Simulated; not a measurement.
**VSi2 structure problem**

An unreduced description of a crystal follows.

```xyz
12
Lattice="-3.8895 -6.0391 -1.6876 3.5520 -0.7533 -4.5389 3.4279 -3.0626 -0.3541" Properties=species:S:1:pos:R:3 pbc="T T T"
Si    -0.1816    -8.0677    -3.0586
Si     1.1578    -4.4363    -5.2437
Si     1.3266    -1.0401    -2.1304
Si     2.6623    -4.9648    -1.5250
Si     2.4935    -8.3609    -4.6383
Si     0.2810    -3.9762    -2.2844
Si     3.5391    -5.4248    -4.4843
Si     0.1122    -7.3724    -5.3977
V      2.4328    -3.2324    -3.3073
V      1.3873    -6.1686    -3.4613
V      5.1080    -3.5257    -4.8870
V     -1.2879    -5.8753    -1.8817
```

Q: Find the space group, the conventional cell and the occupied Wyckoff positions.

A: Orthorhombic, point group mmm, Pearson symbol oF24; the primitive cell holds 6 atoms. Sites, in one of the equivalent choices of origin:

Space group Fddd, origin choice 1 (No. 70); a = 4.5453 Å, b = 8.0225 Å, c = 8.4134 Å, α = 90.00°, β = 90.00°, γ = 90.00°

```csv
atom,site,symmetry,x,y,z
Si,16f,.2.,0.0000,0.3394,0.0000
V,8a,222,0.0000,0.0000,0.0000
```

Relaxed structure: PBE, not spin-polarised, no dispersion term. These elements were put into this structure type; it need not be a real phase. Analysis: spglib and pymatgen, 0.01 Å.
